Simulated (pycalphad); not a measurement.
Computed with pycalphad from the COST 507 light-alloy database (1999), at 1 atm. The data set is of 1999 and partly superseded. Diffusion is slow at the low end, where real alloys seldom reach equilibrium.

Q: How does the equilibrium phase assembly of Al-24.8Mn (at.%) change on cooling from 1577 °C to 227 °C?

A: 
| T (°C) | phases above | phases below |
|---|---|---|
| 1033.9 | liquid | AL8MN5_D810 + liquid |
| 989.2 | AL8MN5_D810 + liquid | AL11MN4 + liquid |
| 920.0 | AL11MN4 + liquid | AL11MN4 + AL4MN |
Changes were sought between steps of 25 K, so a narrower field can be missed.

Database names, with the compositions (at.%) that they take in these runs: AL8MN5_D810: Al 64-66 Mn 34-36; AL11MN4: Al 73 Mn 27; AL4MN: Al 80 Mn 20.
